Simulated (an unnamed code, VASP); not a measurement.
## Cross-check of HfGeO3 between VASP and the unnamed code

Wanted: the spread between two codes on one cell, functional and k mesh. The cell is generated by rule, not measured, and may not be a known phase. Of the first pair: The cell is taken from a series of runs on this material, whose earlier steps may have relaxed, scaled, displaced or heated it; both programs get it as it stands.

Main program and level: unnamed code; plane waves, with VASP 6.6.1 beside it; PBEsol.

### 1. Starting point

Symmetry: Pm-3m, No. 221, cubic system. The conventional cell has a = 4.065 Å, b = 4.065 Å, c = 4.065 Å, α = 90.00°, β = 90.00°, γ = 90.00°. Hf has 6 O at 2.03 Å nearest. Nearest to Ge lie 12 O at 2.87 Å. Nearest to O lie 2 Hf at 2.03 Å. Farther neighbours and most contacts between anions are not listed.

Structure file:

```xyz
5
Lattice="4.0652 0.0000 0.0000 0.0000 4.0652 0.0000 0.0000 0.0000 4.0652" Properties=species:S:1:pos:R:3 pbc="T T T"
Hf    2.0326    2.0326    2.0326
Ge    0.0000    0.0000    0.0000
O     0.0000    2.0326    2.0326
O     2.0326    0.0000    2.0326
O     2.0326    2.0326    0.0000
```

### 2. VASP: relaxation of cell and atoms, PBEsol, pair 1

The relaxed volume is the usual yardstick between codes: in a stiff, nearly cubic crystal its relative difference is about their pressure difference at one cell divided by the bulk modulus.

Lines of VASP's logs that name or quote its potential files are left out.

The input, INCAR:

```
SYSTEM = HfGeO3
PREC = Accurate
ENCUT = 600
EDIFF = 1E-07
NELM = 120
ISMEAR = 0
SIGMA = 0.01
LREAL = .FALSE.
ALGO = Normal
GGA = PS
NBANDS = 27
LASPH = .TRUE.
LORBIT = 11
LWAVE = .FALSE.
LCHARG = .FALSE.
ISIF = 3
IBRION = 2
NSW = 80
EDIFFG = -0.005
GGA_COMPAT = .FALSE.
NELMIN = 4
EFERMI = MIDGAP
KPAR = 2
```

The input, POSCAR:

```
HfGeO3
1.0
    4.0651510000      0.0000000000      0.0000000000
    0.0000000000      4.0651510000      0.0000000000
    0.0000000000      0.0000000000      4.0651510000
Hf Ge O
1 1 3
Direct
    0.4999998770      0.4999998770      0.4999998770
    0.0000000000      0.0000000000      0.0000000000
    0.0000000000      0.4999998770      0.4999998770
    0.4999998770      0.0000000000      0.4999998770
    0.4999998770      0.4999998770      0.0000000000
```

The input, KPOINTS:

```
Automatic mesh
0
Gamma
6 6 6
0 0 0
```

The projector-augmented-wave data sets are Hf_pv, Ge_d and O (PBE family, release 64).

Started as:

```console
$ mpirun -np 2 vasp_std
```

Numbers of over 12 decimals in the logs are rounded to 6 here.

The log of the run:

```text
[banner, memory and clock lines left out]
running    2 mpi-ranks, on    1 nodes
 distrk:  each k-point on    1 cores,    2 groups
 distr:  one band on    1 cores,    1 groups

 POSCAR found type information on POSCAR HfGeO
 POSCAR found :  3 types and       5 ions
|                                                                             |
|               ----> ADVICE to this user running VASP <----                  |
|                                                                             |
|     You enforced a specific xc type in the INCAR file but a different       |
|     [... a line on the potential file left out ...]
|     I HOPE YOU KNOW WHAT YOU ARE DOING!                                     |
|                                                                             |

 LDA part: xc-table for (Slater+PW92), standard interpolation
 POSCAR, INCAR and KPOINTS ok, starting setup
 FFT: planning ... GRIDC
 FFT: planning ... GRID_SOFT
 FFT: planning ... GRID
 WAVECAR not read
 entering main loop
       N       E                     dE             d eps       ncg     rms          rms(c)
DAV:   1     0.406465701135E+03    0.40647E+03   -0.24145E+04  1365   0.327E+03
DAV:   2     0.742179652259E+01   -0.39904E+03   -0.38324E+03  1263   0.805E+02
DAV:   3    -0.471404747919E+02   -0.54562E+02   -0.53896E+02  1229   0.170E+02
DAV:   4    -0.497599565736E+02   -0.26195E+01   -0.26114E+01  1311   0.418E+01
DAV:   5    -0.498223783558E+02   -0.62422E-01   -0.62397E-01  1238   0.662E+00    0.726E+01
DAV:   6    -0.424253159763E+02    0.73971E+01   -0.38846E+01  1313   0.385E+01    0.577E+01
DAV:   7    -0.421740795381E+02    0.25124E+00   -0.32850E+00  1161   0.105E+01    0.322E+01
DAV:   8    -0.420978663291E+02    0.76213E-01   -0.38404E-01  1168   0.459E+00    0.614E+00
DAV:   9    -0.420845825105E+02    0.13284E-01   -0.58892E-02  1192   0.162E+00    0.193E+00
DAV:  10    -0.420846793359E+02   -0.96825E-04   -0.46589E-03  1300   0.706E-01    0.235E-01
DAV:  11    -0.420845823136E+02    0.97022E-04   -0.60498E-04  1237   0.237E-01    0.284E-01
DAV:  12    -0.420845805725E+02    0.17411E-05   -0.71383E-05  1181   0.807E-02    0.529E-02
DAV:  13    -0.420845802901E+02    0.28234E-06   -0.39525E-06  1284   0.157E-02    0.368E-02
DAV:  14    -0.420845814482E+02   -0.11581E-05   -0.30255E-06  1226   0.202E-02    0.868E-03
DAV:  15    -0.420845815227E+02   -0.74537E-07   -0.20617E-07   757   0.544E-03
   1 F= -.42084582E+02 E0= -.42084582E+02  d E =-.420846E+02
 curvature:   0.00 expect dE= 0.000E+00 dE for cont linesearch  0.000E+00
 trial: gam= 0.00000 g(F)=  0.000E+00 g(S)=  0.151E-01 ort = 0.000E+00 (trialstep = 0.100E+01)
 search vector abs. value=  0.151E-01
 bond charge predicted
       N       E                     dE             d eps       ncg     rms          rms(c)
DAV:   1    -0.422220455154E+02   -0.13746E+00   -0.26688E+00  1346   0.165E+01    0.590E+00
DAV:   2    -0.421112666521E+02    0.11078E+00   -0.49071E-01  1139   0.509E+00    0.143E+00
DAV:   3    -0.420901374414E+02    0.21129E-01   -0.42145E-02  1262   0.207E+00    0.974E-01
DAV:   4    -0.420834495189E+02    0.66879E-02   -0.15375E-02  1182   0.103E+00    0.674E-01
DAV:   5    -0.420834739671E+02   -0.24448E-04   -0.54966E-04  1189   0.147E-01    0.770E-01
DAV:   6    -0.420834005993E+02    0.73368E-04   -0.41949E-05  1254   0.782E-02    0.813E-01
DAV:   7    -0.420833855246E+02    0.15075E-04   -0.13745E-03  1228   0.413E-01    0.168E+00
DAV:   8    -0.420836049922E+02   -0.21947E-03   -0.15789E-04  1170   0.962E-02    0.258E+00
DAV:   9    -0.420832649082E+02    0.34008E-03   -0.34115E-04  1162   0.122E-01    0.157E+00
DAV:  10    -0.420830994230E+02    0.16549E-03   -0.33399E-04  1236   0.126E-01    0.552E-01
DAV:  11    -0.420830815593E+02    0.17864E-04   -0.42903E-05  1259   0.405E-02    0.222E-01
DAV:  12    -0.420830775083E+02    0.40510E-05   -0.58451E-06  1227   0.149E-02    0.927E-02
DAV:  13    -0.420830764864E+02    0.10219E-05   -0.40650E-06  1239   0.162E-02    0.648E-03
DAV:  14    -0.420830765502E+02   -0.63825E-07   -0.28634E-07   844   0.380E-03
   2 F= -.42083077E+02 E0= -.42083077E+02  d E =0.150497E-02
 trial-energy change:    0.001505  1 .order    0.001630   -0.015100    0.018360
 step:   0.4568(harm=  0.4513)  dis= 0.00000  next Energy=   -42.088043 (dE=-0.346E-02)
 bond charge predicted
       N       E                     dE             d eps       ncg     rms          rms(c)
DAV:   1    -0.421289517636E+02   -0.45875E-01   -0.79585E-01  1357   0.927E+00    0.324E+00
DAV:   2    -0.420965106198E+02    0.32441E-01   -0.14632E-01  1134   0.276E+00    0.781E-01
DAV:   3    -0.420901946105E+02    0.63160E-02   -0.13014E-02  1272   0.113E+00    0.533E-01
DAV:   4    -0.420881808563E+02    0.20138E-02   -0.46512E-03  1185   0.560E-01    0.361E-01
DAV:   5    -0.420881761617E+02    0.46946E-05   -0.15607E-04  1191   0.799E-02    0.401E-01
DAV:   6    -0.420881875781E+02   -0.11416E-04   -0.17340E-05  1203   0.495E-02    0.328E-01
DAV:   7    -0.420881808142E+02    0.67639E-05   -0.59149E-04  1092   0.189E-01    0.109E+00
DAV:   8    -0.420880760544E+02    0.10476E-03   -0.18701E-04  1133   0.142E-01    0.596E-01
DAV:   9    -0.420880625527E+02    0.13502E-04   -0.23678E-05  1263   0.337E-02    0.350E-01
DAV:  10    -0.420880558633E+02    0.66894E-05   -0.10724E-05  1163   0.207E-02    0.120E-01
DAV:  11    -0.420880548866E+02    0.97664E-06   -0.68787E-06  1141   0.161E-02    0.311E-02
DAV:  12    -0.420880548285E+02    0.58122E-07   -0.44637E-07  1098   0.455E-03
   3 F= -.42088055E+02 E0= -.42088055E+02  d E =-.347331E-02
 curvature:  -0.23 expect dE=-0.389E-08 dE for cont linesearch -0.389E-08
 trial: gam=-0.00107 g(F)=  0.536E-49 g(S)=  0.173E-07 ort = 0.161E-04 (trialstep = 0.891E+00)
 search vector abs. value=  0.100E-09
 reached required accuracy - stopping structural energy minimisation
```

Parts of OUTCAR (step 2):

```text
ion  position               nearest neighbor table
   1  0.500  0.500  0.500-   3 2.03   4 2.03   5 2.03   3 2.03   4 2.03   5 2.03
   2  0.000  0.000  0.000-
   3  0.000  0.500  0.500-   1 2.03   1 2.03
   4  0.500  0.000  0.500-   1 2.03   1 2.03
   5  0.500  0.500  0.000-   1 2.03   1 2.03

  LATTYP: Found a simple cubic cell.
 ALAT       =     4.0651510000

 Subroutine GETGRP returns: Found 48 space group operations
 (whereof 48 operations were pure point group operations)

The static configuration has the point symmetry O_h .

 Found     20 irreducible k-points:

   k-points           NKPTS =     20   k-points in BZ     NKDIM =     20   number of bands    NBANDS=     27

   dimension x,y,z NGX =    32 NGY =   32 NGZ =   32
   dimension x,y,z NGXF=    64 NGYF=   64 NGZF=   64

   ENCUT  =  600.0 eV  44.10 Ry    6.64 a.u.   8.12  8.12  8.12*2*pi/ulx,y,z

   NELECT =      42.0000    total number of electrons

 k-points in reciprocal lattice and weights: Automatic mesh
   0.00000000  0.00000000  0.00000000       0.005
   0.16666667  0.00000000  0.00000000       0.028
   0.33333333  0.00000000  0.00000000       0.028
   0.50000000  0.00000000  0.00000000       0.014
   0.16666667  0.16666667  0.00000000       0.056
   0.33333333  0.16666667  0.00000000       0.111
   0.50000000  0.16666667  0.00000000       0.056
   0.33333333  0.33333333  0.00000000       0.056
   0.50000000  0.33333333  0.00000000       0.056
[...]
0.50000000  0.50000000  0.33333333       0.028
   0.50000000  0.50000000  0.50000000       0.005

 average (electrostatic) potential at core
       1 -36.6735       2 -76.4579       3 -70.5560       4 -70.5560       5 -70.5560

 E-fermi :   3.5627

 k-point     1 :       0.0000    0.0000    0.0000
  band No.  band energies     occupation
    ...
     17       1.8058      2.00000
     18       1.8058      2.00000
     19       2.4066      2.00000
     20       2.4066      2.00000
     21       2.4066      2.00000
     22       7.1436      0.00000
     23       7.1436      0.00000
     24       7.1436      0.00000
     25       7.5235      0.00000
     26       7.5235      0.00000
    ...

 k-point     2 :       0.1667    0.0000    0.0000
  band No.  band energies     occupation
    ...
     17       1.5730      2.00000
     18       1.6896      2.00000
     19       1.7158      2.00000
     20       2.3614      2.00000
     21       2.3614      2.00000
     22       6.6547      0.00000
     23       7.1779      0.00000
     24       7.1779      0.00000
     25       7.1940      0.00000
     26       7.9656      0.00000
    ...

 k-point     3 :       0.3333    0.0000    0.0000
  band No.  band energies     occupation
    ...
     17       1.1624      2.00000
     18       1.4713      2.00000
     19       1.8527      2.00000
     20       2.3549      2.00000
     21       2.3549      2.00000
     22       5.1850      0.00000
     23       6.8350      0.00000
     24       6.8350      0.00000
     25       7.2993      0.00000
     26       9.2933      0.00000
    ...

  Total       -0.0007722     -0.0007722     -0.0007722      0.0000000     -0.0000000     -0.0000000
  in kB       -0.0185928     -0.0185928     -0.0185928      0.0000000     -0.0000000     -0.0000000
  external PRESSURE =      -0.0185928 kB  Pullay stress =       0.0000000 kB

  energy-cutoff  :      600.00
  volume of cell :       66.54
      direct lattice vectors                 reciprocal lattice vectors
     4.052208811 -0.000000000 -0.000000000     0.246778991  0.000000000  0.000000000
    -0.000000000  4.052208811 -0.000000000     0.000000000  0.246778991  0.000000000
    -0.000000000  0.000000000  4.052208811     0.000000000  0.000000000  0.246778991

 POSITION                                       TOTAL-FORCE (eV/Angst)
 -----------------------------------------------------------------------------------
      2.02610      2.02610      2.02610        -0.000000      0.000000      0.000000
      0.00000      0.00000      0.00000         0.000000      0.000000      0.000000
     -0.00000      2.02610      2.02610        -0.000000      0.000000      0.000000
      2.02610     -0.00000      2.02610         0.000000      0.000000      0.000000
      2.02610      2.02610     -0.00000        -0.000000      0.000000      0.000000
 -----------------------------------------------------------------------------------
    total drift:                                0.001376      0.001376      0.001376

  FREE ENERGIE OF THE ION-ELECTRON SYSTEM (eV)
  ---------------------------------------------------
  free  energy   TOTEN  =       -42.0880548285 eV

  energy  without entropy=      -42.0880548285  energy(sigma->0) =      -42.08805483

 reached required accuracy - stopping structural energy minimisation

 total charge
# of ion       s       p       d       tot
------------------------------------------
    1        0.368   6.856   1.636   8.860
    2        1.417   0.375   9.996  11.788
    3        1.565   3.454   0.000   5.019
    4        1.565   3.454   0.000   5.019
    5        1.565   3.454   0.000   5.019
--------------------------------------------------
tot          6.481  17.592  11.632  35.705

[... 3 further parts left out ...]
```

CONTCAR:

```
HfGeO3
   1.00000000000000
     4.0522088105842817   -0.0000000000000000   -0.0000000000000000
    -0.0000000000000000    4.0522088105842817   -0.0000000000000000
    -0.0000000000000000    0.0000000000000000    4.0522088105842817
  Hf              Ge              O
     1     1     3
Direct
     0.4999998770000005    0.4999998770000005    0.4999998770000005
     0.0000000000000000    0.0000000000000000    0.0000000000000000
     0.0000000000000000    0.4999998770000005    0.4999998770000005
     0.4999998770000005    0.0000000000000000    0.4999998770000005
     0.4999998770000005    0.4999998770000005    0.0000000000000000
```

Harder data sets than Hf_pv exist (the GW ones), and pressures, volumes and forces can shift noticeably with them.

(Part 1 of 3 ends here.)

[Lines on the potential files, build, host, timing and source positions are cut from VASP's logs without a mark.]

[Logs are printed without paths, hosts, clocks, repeated set-up lines and the standing remarks that a program may print on its own settings, such as how far it seeks lower states.]

[Hosts, paths, dates, database ids (printed as entryN), source tags and the programs' standing remarks are cut or masked in the printed files.]

[VASP runs that did not converge can be left out without a line of their own.]
